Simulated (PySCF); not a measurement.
FIMg (SMILES [F][Mg][I]), singlet, at a GFN2-xTB geometry (such geometries of metal compounds can be far from the true shape) (core potentials on I); HF/def2-SVP, IEF-PCM(acetonitrile) in PySCF.

Here is a job for PySCF.
```python
from pyscf import gto, scf, solvent

mol = gto.M(
    atom='''
Mg    1.514763   -0.068384   -0.707325
F     2.324004    0.848303   -1.890468
I    -0.737607   -0.128568    0.481172
''',
    basis='def2-svp',
    ecp={'I': 'def2-svp'},
    charge=0,
    spin=0,
    verbose=4,
)

mf = scf.RHF(mol)
mf = mf.PCM()
mf.with_solvent.method = 'IEF-PCM'
mf.with_solvent.eps = 35.688
mf.kernel()
```

**Question.** What does PySCF print? Leave out banner, timings and long lists.

**Answer.** 
```
PySCF version 2.14.0

[INPUT] verbose = 4
[INPUT] num. atoms = 3
[INPUT] num. electrons = 46
[INPUT] charge = 0
[INPUT] spin (= nelec alpha-beta = 2S) = 0
[INPUT] symmetry False subgroup None
[INPUT] Mole.unit = angstrom
[INPUT] Symbol           X                Y                Z      unit          X                Y                Z       unit  Magmom
[INPUT]  1 Mg     1.514763000000  -0.068384000000  -0.707325000000 AA    2.862487213625  -0.129227031302  -1.336650531058 Bohr   0.0
[INPUT]  2 F      2.324004000000   0.848303000000  -1.890468000000 AA    4.391731072394   1.603060340647  -3.572466767254 Bohr   0.0
[INPUT]  3 I     -0.737607000000  -0.128568000000   0.481172000000 AA   -1.393875217562  -0.242958308383   0.909283298809 Bohr   0.0

nuclear repulsion = 125.719118212231
number of shells = 24
number of NR pGTOs = 121
number of NR cGTOs = 58
basis = def2-svp
ecp = {'I': 'def2-svp'}

******** <class 'pyscf.solvent._attach_solvent.PCMRHF'> ********
method = PCMRHF
initial guess = minao
damping factor = 0
level_shift factor = 0
DIIS = <class 'pyscf.scf.diis.CDIIS'>
diis_start_cycle = 1
diis_space = 8
diis_damp = 0
SCF conv_tol = 1e-09
SCF conv_tol_grad = None
SCF max_cycles = 50
direct_scf = True
direct_scf_tol = 1e-13
******** <class 'pyscf.solvent.pcm.PCM'> (In testing) ********

WARN: PCM is an experimental feature. It is still in testing.
Features and APIs may be changed in the future.

lebedev_order = 29 (302 grids per sphere)
eps = 35.688
frozen = False
Set gradient conv threshold to 3.16228e-05
Initial guess from minao.
PCM E_diel = -0.318350117026656
Solvent Energy = -0.318350117026656
init E= -563.856757404831
  HOMO = -0.683467629458917  LUMO = -0.186224790078462  gap/eV = 13.53067
PCM E_diel = -0.0637932186440809
Solvent Energy = -0.0637932186440809
cycle= 1 E= -594.792038390054  delta_E= -30.9  |g|= 2.19  |ddm|= 7.68
  HOMO = -0.125917351149413  LUMO = 0.054812518653705  gap/eV = 4.91791
PCM E_diel = -0.032040424818075
Solvent Energy = -0.032040424818075
cycle= 2 E= -595.603407949681  delta_E= -0.811  |g|= 0.891  |ddm|= 4.83
  HOMO = -0.350934573983377  LUMO = 0.0393531319930744  gap/eV = 10.62027
PCM E_diel = -0.042782647231222
Solvent Energy = -0.042782647231222
cycle= 3 E= -595.721509759328  delta_E= -0.118  |g|= 0.074  |ddm|= 0.95
  HOMO = -0.363687025783964  LUMO = 0.0422656687399794  gap/eV = 11.04654
PCM E_diel = -0.0434493519451898
Solvent Energy = -0.0434493519451898
cycle= 4 E= -595.722627110297  delta_E= -0.00112  |g|= 0.0353  |ddm|= 0.0905
  HOMO = -0.362598963937098  LUMO = 0.0424717416792859  gap/eV = 11.02254
PCM E_diel = -0.0439854176462574
Solvent Energy = -0.0439854176462574
cycle= 5 E= -595.722868697147  delta_E= -0.000242  |g|= 0.0054  |ddm|= 0.0315
  HOMO = -0.362555596125005  LUMO = 0.0426428666964682  gap/eV = 11.02601
PCM E_diel = -0.0444135451007363
Solvent Energy = -0.0444135451007363
cycle= 6 E= -595.722896853162  delta_E= -2.82e-05  |g|= 0.000943  |ddm|= 0.0183
  HOMO = -0.362334713136448  LUMO = 0.0426517806153939  gap/eV = 11.02024
PCM E_diel = -0.0444974553440532
Solvent Energy = -0.0444974553440532
cycle= 7 E= -595.722897680413  delta_E= -8.27e-07  |g|= 0.000167  |ddm|= 0.00345
  HOMO = -0.362353294710395  LUMO = 0.0426412346533809  gap/eV = 11.02046
PCM E_diel = -0.044506307949902
Solvent Energy = -0.044506307949902
cycle= 8 E= -595.722897702267  delta_E= -2.19e-08  |g|= 3.13e-05  |ddm|= 0.00059
  HOMO = -0.362355382822648  LUMO = 0.0426401193964878  gap/eV = 11.02049
PCM E_diel = -0.0445071332139544
Solvent Energy = -0.0445071332139544
cycle= 9 E= -595.722897703194  delta_E= -9.27e-10  |g|= 6.52e-06  |ddm|= 0.000123
  HOMO = -0.362355088751445  LUMO = 0.0426400165218155  gap/eV = 11.02048
PCM E_diel = -0.0445071855040173
Solvent Energy = -0.0445071855040173
Extra cycle  E= -595.72289770324  delta_E= -4.64e-11  |g|= 2.99e-06  |ddm|= 1.97e-05
converged SCF energy = -595.72289770324
```
